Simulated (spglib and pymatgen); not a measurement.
Input:

```yaml
crystal:
  lattice:
    - [7.06352, 0.00000, 0.00000]
    - [0.00000, 4.42195, 0.00000]
    - [0.00000, 0.00000, 7.48808]
  atoms:
    - { symbol: Yb, position: [0.49057, 0.75000, 0.20068] }
    - { symbol: Yb, position: [0.50943, 0.25000, 0.79932] }
    - { symbol: Yb, position: [0.00943, 0.25000, 0.70068] }
    - { symbol: Yb, position: [0.99057, 0.75000, 0.29932] }
    - { symbol: Ge, position: [0.68369, 0.25000, 0.41726] }
    - { symbol: Ge, position: [0.31631, 0.75000, 0.58274] }
    - { symbol: Ge, position: [0.81631, 0.75000, 0.91726] }
    - { symbol: Ge, position: [0.18369, 0.25000, 0.08274] }
    - { symbol: Pt, position: [0.79722, 0.25000, 0.09213] }
    - { symbol: Pt, position: [0.20278, 0.75000, 0.90787] }
    - { symbol: Pt, position: [0.70278, 0.75000, 0.59213] }
    - { symbol: Pt, position: [0.29722, 0.25000, 0.40787] }
```

**Question.** Reduce this cell to its standard setting and name the space group.

**Answer.** Orthorhombic, point group mmm, Pearson symbol oP12; the primitive cell holds 12 atoms. Sites, in one of the equivalent choices of origin:

Space group Pnma (No. 62); a = 7.064 Å, b = 4.422 Å, c = 7.488 Å, α = 90.00°, β = 90.00°, γ = 90.00°

```tsv
atom	site	symmetry	x	y	z
Yb	4c	.m.	0.0094	0.2500	0.7007
Ge	4c	.m.	0.1837	0.2500	0.0827
Pt	4c	.m.	0.2972	0.2500	0.4079
```

The structure is the DFT-relaxed one (GGA, GGA+U or r2SCAN) of Materials Project entry mp-22453. Analysis: spglib and pymatgen, 0.01 Å.
